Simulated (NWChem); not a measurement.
```
       SMILES  formula  geometry optimised at
-  ----------  -------  ---------------------
A   C/C=N/C#N   C3H4N2          PBE0/def2-SVP
B  c1cn[nH]c1   C3H4N2          PBE0/def2-SVP
C   C1N=CC=N1   C3H4N2          PBE0/def2-SVP
D  c1[nH]ccn1   C3H4N2          PBE0/def2-SVP
```

Problem. Rank by dipole moment, lowest first, as NWChem gives it at r2SCAN/def2-TZVP. Flexible species stand in one conformer each, which need not be the lowest.

Solution. C (1.12 D), B (2.27 D), D (3.75 D), A (5.58 D)
